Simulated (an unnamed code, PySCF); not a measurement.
Conformers of C3H8O2 (SMILES COCCO), B3LYP-D3(BJ)/def2-TZVP minima from an xTB search, which can miss the lowest.
Conformer 1 (charge 0, multiplicity 1):
```
atom    x (Å)    y (Å)    z (Å)
----  -------  -------  -------
C      1.9261   0.4464   0.1350
O      0.5315   0.6318   0.2436
C     -0.1951  -0.5845   0.2869
C     -1.6660  -0.2330   0.2680
O     -2.0256   0.4579  -0.9170
H      2.3844   1.4334   0.0995
H      2.3236  -0.1020   0.9982
H      2.1854  -0.1042  -0.7778
H      0.0556  -1.2029  -0.5856
H      0.0529  -1.1500   1.1964
H     -1.9061   0.3628   1.1576
H     -2.2630  -1.1457   0.2974
H     -1.4035   1.1899  -1.0106
```

Correlated levels freeze the cores. CBS: X⁻³ extrapolation of the correlation energy, Hartree–Fock from the larger set. MP2 and its Hartree–Fock in cc-pVQZ, cc-pVTZ are density fitted. Rows in 6-31G* carry no dispersion term and start afresh at each structure (6-31G* with six Cartesian d functions).

Codes used: unnamed code (Gaussian orbitals); PySCF for 6-31G* rows. Values without a source in brackets are computed.

Electronic energies of 5 conformers above conformer 1 (kcal/mol):

```csv
level,conformer 1,conformer 2,conformer 3,conformer 4,conformer 5
PBE/def2-TZVPP,0.00,1.36,2.68,3.96,4.16
B3LYP/6-31G*,0.00,1.51,2.89,4.15,4.41
wB97M-V/def2-TZVPP,0.00,1.35,2.82,4.04,4.30
"MP2/CBS(cc-pVTZ, cc-pVQZ) + ΔCCSD(T)/cc-pVDZ",0.00,1.42,2.66,3.93,4.17
```

Task: Give Boltzmann populations at 298.15 K for each level, counting each conformer once and leaving out zero-point, thermal and symmetry terms.

Result: 
Weights exp(−E/RT) with RT = 0.5925 kcal/mol, divided by their sum:
- PBE/def2-TZVPP: 90 %, 9 %, 1 %, 0 %, 0 %
- B3LYP/6-31G*: 92 %, 7 %, 1 %, 0 %, 0 %
- wB97M-V/def2-TZVPP: 90 %, 9 %, 1 %, 0 %, 0 %
- MP2/CBS(cc-pVTZ, cc-pVQZ) + ΔCCSD(T)/cc-pVDZ: 91 %, 8 %, 1 %, 0 %, 0 %
The share of conformer 1 runs from 90 to 92 % over these levels.

The unnamed code is a first-principles code.
